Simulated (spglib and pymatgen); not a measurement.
**Zr$_{5}$Ir$_{3}$ in P6₃/mcm**

Space group P6₃/mcm (No. 193); a = 8.0426 Å, b = 8.0426 Å, c = 5.5213 Å, α = 90.00°, β = 90.00°, γ = 120.00°

```tsv
atom	site	symmetry	x	y	z
Zr	4d	3.2	0.3333	0.6667	0.0000
Zr	6g	m2m	0.2430	0.2430	0.2500
Ir	6g	m2m	0.6026	0.6026	0.2500
```

Describe the stacking of atomic layers parallel to (100) and the surface mesh of an ideal cut.

Surface mesh 5.521 Å × 8.043 Å, angle 90.0°, area 44.41 Å². The stacking repeats (up to a lateral shift) every 6.965 Å. Layers (atoms within 0.1 Å grouped), per mesh:

```
layer  height (Å)    atoms  gap to next (Å)
-----  ----------  -------  ---------------
1            0.00  Ir2 Zr2             1.69
2            1.69      Zr2             0.63
3            2.32      Zr2             0.45
4            2.77      Ir2             1.43
5            4.20      Ir2             0.45
6            4.64      Zr2             0.63
7            5.27      Zr2             1.69
```

Coordinates from mp-1188697 of the Materials Project (computed, not measured). By spglib and pymatgen, symprec 0.01 Å.
